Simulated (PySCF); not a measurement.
PySCF input file for CH4Cl2FNSi, SMILES N[Si](Cl)(Cl)CF, B3LYP-D3(BJ)/def2-SVP. The structure is a stationary point at B3LYP-D3(BJ)/def2-SVP. This is a generated structure with no PubChem entry under its InChIKey; it may be hypothetical. One conformer was computed; it need not be the lowest.

```python
import numpy as np
from pyscf import gto, scf, dft, df
from pyscf.hessian import thermo

mol = gto.M(
    atom='''
    N    -1.37237619   -1.16896993   -0.71898612
    Si   -0.18186912   -0.07973582   -0.17500873
    Cl    0.02913506    1.64827484   -1.32882382
    Cl   -0.72183308    0.49450311    1.73354700
    C     1.54046898   -0.84875003   -0.20380312
    F     1.57717221   -2.01156097    0.54640063
    H    -2.34121985   -1.06445006   -0.43575297
    H    -1.27797325   -1.66544710   -1.59931969
    H     1.83179413   -1.07389565   -1.24733384
    H     2.27870255   -0.12779232    0.19035046
    ''',
    basis='def2-SVP',
    charge=0,
    spin=0,
    max_memory=1600,
    verbose=3,
)
mf = dft.RKS(mol, xc='b3lyp').density_fit(auxbasis='def2-universal-jkfit')
mf.disp = 'd3bj'
mf.grids.level = 3
mf.conv_tol = 1e-11
mf.max_cycle = 100
mf.kernel()

# analytic Hessian; the response equations are solved on a coarser grid
h, args, fine = mf.Hessian(), (mf.mo_energy, mf.mo_coeff, mf.mo_occ), mf.grids
h.max_memory = max(150, 2.5e-5 * df.make_auxmol(mol, mf.with_df.auxbasis).nao * mol.nelec[0] * (mol.nelec[0] + mol.nao))  # MB; small integral blocks
h1ao = h.make_h1(mf.mo_coeff, mf.mo_occ)
mf.grids = dft.Grids(mol).set(level=1).build(with_non0tab=True)
mo1, mo_e1 = h.solve_mo1(*args, h1ao)
mf.grids = fine
hess = h.hess_elec(*args, mo1, mo_e1, h1ao) + h.hess_nuc()
if mf.do_disp():
    hess += h.get_dispersion()
for i in range(mol.natm):  # the analytic DFT Hessian lacks the response of the grid: restore translational invariance
    hess[i, i] -= hess[i].sum(axis=0)
hess = (hess + hess.transpose(1, 0, 3, 2)) / 2
vib = thermo.harmonic_analysis(mol, hess, imaginary_freq=False)
thermo.dump_normal_mode(mol, vib)
th = thermo.thermo(mf, vib['freq_au'][vib['freq_au'] > 0], 298.15, 101325)
thermo.dump_thermo(mol, th)
g0 = mf.nuc_grad_method().set(verbose=0).kernel()

# dipole derivatives [dipole axis, atom, xyz] from the same response
r, irp = mol.intor('int1e_r'), mol.intor('int1e_irp').reshape(3, 3, mol.nao, mol.nao)
sl, dm0, ok = mol.aoslice_by_atom(), np.array(mf.make_rdm1()), []
dmu = np.einsum('a,xt->xat', mol.atom_charges(), np.eye(3))
for a, (_, _, p0, p1) in enumerate(sl):
    dmu[:, a] += 2 * np.einsum('xtij,ij->xt', irp[:, :, :, p0:p1], dm0.reshape(-1, mol.nao, mol.nao).sum(0)[:, p0:p1])
    for u, c, occ, f in [(mo1, mf.mo_coeff, mf.mo_occ, 4)]:
        dmu[:, a] -= f * np.einsum('tui,xuv,vi->xt', u[a], r, c[:, occ > 0], optimize=True)
L = vib['norm_mode']
ir = 974.8801 * (np.einsum('xat,kat->kx', dmu, L) ** 2).sum(1)       # km/mol
apt = np.einsum('xax->a', dmu) / 3
print('mode   freq/cm-1   IR/(km/mol)')
for k, w in enumerate(vib['freq_wavenumber']):
    print(f'{k + 1:4d} {w:11.2f} {ir[k]:13.3f}')
print('max |gradient| / (hartree/bohr):', abs(g0).max())
print('APT charges:', apt.round(4))
```

Log of the run:

```
converged SCF energy = -1404.66188408086

WARN: DFTD3 does not support analytical Hessian, using finite difference


WARN: Mole.unit (angstrom) is changed to Bohr

Mode                                 0                   1                   2
Irrep
Freq [cm^-1]                       65.1474            111.2851            128.9331
Reduced mass [au]                   4.8613              4.7693              2.5909
Force const [Dyne/A]                0.0122              0.0348              0.0254
Char temp [K]                      93.7326            160.1145            185.5060
Normal mode                   x     y     z       x     y     z       x     y     z
       0   N                 0.06 -0.05  0.04   -0.08  0.05  0.04    0.02  0.03  0.01
       1  Si                 0.01  0.00  0.03   -0.03 -0.01  0.02    0.02  0.03  0.00
       2  Cl                -0.00 -0.01  0.01    0.06 -0.04 -0.02   -0.02 -0.01 -0.06
       3  Cl                -0.04  0.07 -0.00   -0.06 -0.01  0.02    0.02 -0.04  0.02
       4   C                 0.02  0.02  0.04   -0.00  0.04 -0.01    0.04  0.06  0.10
       5   F                -0.00 -0.09 -0.13    0.10  0.02 -0.06   -0.08 -0.02 -0.02
       6   H                 0.03 -0.03 -0.09   -0.03 -0.01  0.23    0.08 -0.11  0.24
       7   H                 0.18 -0.20  0.14   -0.23  0.20 -0.06   -0.14  0.27 -0.15
       8   H                 0.08  0.17  0.02   -0.03  0.10 -0.04    0.18  0.18  0.12
       9   H                -0.01 -0.03  0.17   -0.03  0.07 -0.02   -0.01  0.02  0.29
Mode                                 3                   4                   5
Irrep
Freq [cm^-1]                      198.7083            206.9903            222.8308
Reduced mass [au]                   2.5907              2.9920              3.4568
Force const [Dyne/A]                0.0603              0.0755              0.1011
Char temp [K]                     285.8970            297.8130            320.6039
Normal mode                   x     y     z       x     y     z       x     y     z
       0   N                -0.07  0.04 -0.10   -0.04  0.01  0.00    0.04  0.08 -0.06
       1  Si                -0.05 -0.03 -0.00    0.03 -0.04 -0.03    0.05  0.02  0.05
       2  Cl                -0.01 -0.03  0.01   -0.04  0.02  0.06   -0.05 -0.01 -0.03
       3  Cl                 0.05  0.02  0.01    0.00  0.04 -0.07   -0.04  0.01  0.03
       4   C                -0.01  0.04  0.09    0.05 -0.03  0.03    0.02 -0.08 -0.02
       5   F                 0.06 -0.02  0.00    0.03 -0.05  0.02    0.05 -0.06  0.01
       6   H                -0.13  0.22 -0.37    0.04 -0.07  0.31    0.02  0.19 -0.17
       7   H                 0.08 -0.04 -0.04   -0.29  0.26 -0.17    0.05  0.27 -0.16
       8   H                 0.14  0.16  0.11    0.11 -0.01  0.05   -0.12 -0.14 -0.05
       9   H                -0.14  0.09  0.23    0.01 -0.03  0.09    0.12 -0.11 -0.14
Mode                                 6                   7                   8
Irrep
Freq [cm^-1]                      267.8167            336.1241            347.5423
Reduced mass [au]                   2.5044              1.4559              9.0055
Force const [Dyne/A]                0.1058              0.0969              0.6409
Char temp [K]                     385.3285            483.6077            500.0360
Normal mode                   x     y     z       x     y     z       x     y     z
       0   N                 0.06 -0.07 -0.10   -0.01  0.10 -0.09   -0.01  0.09 -0.01
       1  Si                -0.04 -0.02  0.03   -0.01  0.01 -0.00    0.06 -0.02  0.02
       2  Cl                 0.01 -0.04  0.03   -0.01 -0.01 -0.00   -0.01 -0.08  0.05
       3  Cl                 0.02  0.05  0.03    0.00  0.01  0.02   -0.01  0.00 -0.02
       4   C                -0.04  0.03 -0.03   -0.00 -0.02  0.01    0.06  0.06 -0.05
       5   F                -0.04  0.04 -0.02    0.03 -0.02  0.01   -0.08  0.08 -0.02
       6   H                 0.08 -0.33  0.05    0.07 -0.54  0.37   -0.01  0.17 -0.03
       7   H                 0.02  0.33 -0.33    0.09 -0.42  0.22    0.00 -0.11  0.11
       8   H                -0.11  0.00 -0.05   -0.02 -0.03  0.01    0.07  0.03 -0.04
       9   H                 0.00  0.01 -0.09    0.01 -0.02 -0.01    0.07  0.03 -0.03
Mode                                 9                  10                  11
Irrep
Freq [cm^-1]                      495.4357            580.6434            698.2166
Reduced mass [au]                   9.5116             17.2740              2.6927
Force const [Dyne/A]                1.3755              3.4313              0.7734
Char temp [K]                     712.8216            835.4166           1004.5782
Normal mode                   x     y     z       x     y     z       x     y     z
       0   N                 0.05  0.04  0.04   -0.02  0.02 -0.01    0.06  0.01 -0.02
       1  Si                -0.03  0.09  0.04    0.00 -0.08  0.13    0.07 -0.05 -0.03
       2  Cl                -0.01 -0.04  0.03    0.00  0.06 -0.04   -0.00  0.01 -0.00
       3  Cl                 0.03 -0.03 -0.09    0.01 -0.01 -0.05   -0.00  0.01  0.02
       4   C                -0.09  0.01  0.05   -0.00  0.02  0.01   -0.16  0.03  0.07
       5   F                 0.03 -0.02 -0.00   -0.02  0.01 -0.01    0.01  0.01 -0.02
       6   H                 0.03 -0.05 -0.00   -0.03 -0.08 -0.02    0.13  0.26  0.16
       7   H                 0.12  0.09  0.02    0.06 -0.00  0.01   -0.22 -0.14  0.03
       8   H                -0.19  0.03  0.01   -0.09  0.03 -0.02   -0.33  0.09  0.00
       9   H                -0.04 -0.01 -0.03    0.03  0.01 -0.03   -0.15  0.07 -0.05
Mode                                12                  13                  14
Irrep
Freq [cm^-1]                      745.7821            852.1543            919.8314
Reduced mass [au]                   1.5470              1.6184              5.6643
Force const [Dyne/A]                0.5070              0.6924              2.8237
Char temp [K]                    1073.0143           1226.0603           1323.4325
Normal mode                   x     y     z       x     y     z       x     y     z
       0   N                -0.03 -0.06 -0.05    0.08 -0.02 -0.06   -0.12 -0.11 -0.06
       1  Si                -0.03  0.03  0.01   -0.05  0.02  0.05    0.09  0.07  0.04
       2  Cl                 0.00 -0.00  0.00    0.00 -0.00 -0.00   -0.00 -0.00  0.00
       3  Cl                 0.01 -0.00 -0.00    0.00 -0.00 -0.01   -0.00 -0.00 -0.00
       4   C                 0.09  0.06  0.08    0.01 -0.03 -0.08   -0.04 -0.03 -0.01
       5   F                -0.01 -0.02 -0.01    0.00 -0.01  0.02    0.00  0.02 -0.00
       6   H                 0.03  0.20  0.07    0.20  0.39  0.23   -0.13 -0.15 -0.07
       7   H                -0.27 -0.20  0.01   -0.38 -0.23  0.02   -0.17 -0.14 -0.05
       8   H                -0.39 -0.07 -0.03    0.32  0.01  0.00    0.06  0.05  0.00
       9   H                 0.47 -0.17 -0.22   -0.17  0.03  0.14   -0.14  0.03  0.08
Mode                                15                  16                  17
Irrep
Freq [cm^-1]                     1081.7366           1238.0178           1318.6063
Reduced mass [au]                   6.7419              1.0987              1.3430
Force const [Dyne/A]                4.6481              0.9922              1.3758
Char temp [K]                    1556.3781           1781.2319           1897.1809
Normal mode                   x     y     z       x     y     z       x     y     z
       0   N                 0.01  0.01  0.00    0.00 -0.00 -0.00   -0.01 -0.00 -0.00
       1  Si                -0.02 -0.00  0.00    0.00  0.01  0.01    0.01 -0.01  0.00
       2  Cl                -0.00  0.00 -0.00   -0.00 -0.00 -0.00    0.00  0.00 -0.00
       3  Cl                 0.00 -0.00 -0.00   -0.00 -0.00 -0.00   -0.00  0.00  0.00
       4   C                 0.01 -0.17  0.11    0.02  0.03  0.05   -0.12  0.08 -0.02
       5   F                 0.00  0.12 -0.08   -0.01 -0.02 -0.03    0.02  0.00 -0.01
       6   H                 0.02  0.02  0.02    0.00  0.00  0.01   -0.01  0.00 -0.00
       7   H                -0.01 -0.01  0.01   -0.02 -0.01 -0.00    0.01  0.00 -0.00
       8   H                 0.06 -0.16  0.11    0.16 -0.61  0.25    0.45 -0.32  0.23
       9   H                 0.04 -0.18  0.09   -0.21  0.52 -0.37    0.39 -0.46  0.02
Mode                                18                  19                  20
Irrep
Freq [cm^-1]                     1448.3388           1528.4163           3016.9680
Reduced mass [au]                   1.0745              1.1263              1.0590
Force const [Dyne/A]                1.3280              1.5502              5.6793
Char temp [K]                    2083.8371           2199.0508           4340.7452
Normal mode                   x     y     z       x     y     z       x     y     z
       0   N                 0.00  0.00  0.00   -0.07 -0.05 -0.04    0.00 -0.00  0.00
       1  Si                 0.00 -0.00 -0.00    0.00  0.01  0.00   -0.00  0.00 -0.00
       2  Cl                 0.00 -0.00  0.00    0.00 -0.00  0.00    0.00 -0.00  0.00
       3  Cl                -0.00  0.00  0.00    0.00 -0.00 -0.00   -0.00  0.00  0.00
       4   C                 0.03  0.05 -0.04    0.00 -0.00 -0.00    0.05  0.01 -0.05
       5   F                 0.01  0.00 -0.01    0.00  0.00 -0.00    0.00  0.00 -0.00
       6   H                -0.01 -0.02 -0.02    0.15  0.38  0.52   -0.00  0.00  0.00
       7   H                -0.02 -0.00  0.00    0.66  0.10 -0.02    0.00  0.00 -0.00
       8   H                -0.40 -0.54 -0.01   -0.02 -0.02 -0.01   -0.20  0.18  0.77
       9   H                -0.20 -0.12  0.64   -0.02  0.01  0.03   -0.34 -0.35 -0.21
Mode                                21                  22                  23
Irrep
Freq [cm^-1]                     3077.1175           3576.9368           3675.4307
Reduced mass [au]                   1.1048              1.0496              1.0976
Force const [Dyne/A]                6.1634              7.9122              8.7356
Char temp [K]                    4427.2870           5146.4157           5288.1265
Normal mode                   x     y     z       x     y     z       x     y     z
       0   N                 0.00  0.00  0.00    0.04  0.02  0.03    0.05 -0.03 -0.05
       1  Si                -0.00 -0.00 -0.00   -0.00 -0.00 -0.00    0.00 -0.00 -0.00
       2  Cl                 0.00  0.00  0.00   -0.00 -0.00  0.00    0.00 -0.00 -0.00
       3  Cl                -0.00  0.00  0.00   -0.00 -0.00 -0.00   -0.00  0.00  0.00
       4   C                -0.03 -0.05 -0.06   -0.00  0.00  0.00   -0.00  0.00  0.00
       5   F                 0.00  0.00  0.00   -0.00 -0.00 -0.00   -0.00 -0.00  0.00
       6   H                -0.00  0.00  0.00   -0.63  0.07  0.20   -0.67  0.06  0.19
       7   H                 0.00 -0.00 -0.00    0.08 -0.35 -0.61   -0.05  0.32  0.56
       8   H                -0.15  0.11  0.47    0.00 -0.00 -0.00    0.00 -0.00 -0.00
       9   H                 0.54  0.51  0.29   -0.00 -0.00 -0.00   -0.00 -0.00 -0.00
temperature 298.1500 [K]
pressure 101325.00 [Pa]
Rotational constants [GHz] 1.84949 1.42987 1.11590
Symmetry number 1
Zero-point energy (ZPE) 0.05955 [Eh]   156346.001 [J/mol]
                           tot       elec      trans        rot        vib
Entropy [J/mol/K]       388.303      0.000    171.072    121.663     95.568
Cv [J/mol/K]            116.806      0.000     12.472     12.472     91.863
Cp [J/mol/K]            125.120      0.000     20.786     12.472     91.863
Internal energy [J/mol]                      3718.434   3718.434 171633.986
Internal energy [Eh]   -1404.59368  -1404.66188
Enthalpy [J/mol]                             6197.391   3718.434 171633.986
Enthalpy [Eh]          -1404.59274
Gibbs free energy [J/mol]                  -44807.821 -32555.518 143140.531
Gibbs free energy [Eh] -1404.63683
mode   freq/cm-1   IR/(km/mol)
   1       65.15         3.225
   2      111.29         7.292
   3      128.93         8.564
   4      198.71         2.035
   5      206.99         0.101
   6      222.83        14.211
   7      267.82        10.049
   8      336.12       154.569
   9      347.54        18.063
  10      495.44        55.675
  11      580.64       204.845
  12      698.22        12.587
  13      745.78         8.583
  14      852.15       107.607
  15      919.83       123.461
  16     1081.74        80.425
  17     1238.02         4.758
  18     1318.61         3.304
  19     1448.34         5.715
  20     1528.42        64.647
  21     3016.97        14.952
  22     3077.12        12.484
  23     3576.94        51.007
  24     3675.43        47.073
max |gradient| / (hartree/bohr): 0.00017689527851620824
APT charges: [-0.8701  1.8749 -0.5915 -0.5277  0.2208 -0.4782  0.2052  0.2064 -0.0281
 -0.0115]
```

The run converged.
